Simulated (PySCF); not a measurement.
Gas-phase reaction: CH2FCF3 ⇌ 2 F2 + C2H2 (acetylene)

Computed with PySCF (xtb for GFN2) and rigid-rotor harmonic-oscillator thermochemistry at 1 bar. † marks an energy on the PBE0/def2-TZVP geometry and frequencies; other levels use their own. MP2 freezes the core. All species are closed-shell singlets. MP2 isn't extrapolated to the basis-set limit; its ΔH°(298 K) is 1199.9 kJ in def2-SVP and 1181.4 kJ in def2-TZVPP. The harmonic model lacks anharmonicity and excited electronic states, which grow with temperature; levels with a mode under 35 cm⁻¹ are left out. Internal rotation in CH2FCF3 is treated as a harmonic vibration of one conformer, which makes the entropy rough.

ΔH° and ΔS° at 298 K: GFN2-xTB 983 kJ, 284 J/K; M06-2X/def2-TZVP† 1198 kJ, 288 J/K; MP2/def2-SVP† 1200 kJ, 288 J/K.

**Question.** With the heat capacities included, give log10 K (1 bar) at 500, 1000, 1400, 1800, 2000 K from GFN2-xTB, M06-2X/def2-TZVP†, MP2/def2-SVP†.

**Answer.** 
```json
[
 {"T (K)": "500", "GFN2-xTB": "-87.8", "M06-2X/def2-TZVP†": "-110.0", "MP2/def2-SVP†": "-110.2"},
 {"T (K)": "1000", "GFN2-xTB": "-36.3", "M06-2X/def2-TZVP†": "-47.3", "MP2/def2-SVP†": "-47.4"},
 {"T (K)": "1400", "GFN2-xTB": "-21.7", "M06-2X/def2-TZVP†": "-29.5", "MP2/def2-SVP†": "-29.6"},
 {"T (K)": "1800", "GFN2-xTB": "-13.7", "M06-2X/def2-TZVP†": "-19.7", "MP2/def2-SVP†": "-19.7"},
 {"T (K)": "2000", "GFN2-xTB": "-10.9", "M06-2X/def2-TZVP†": "-16.2", "MP2/def2-SVP†": "-16.3"}
]
```
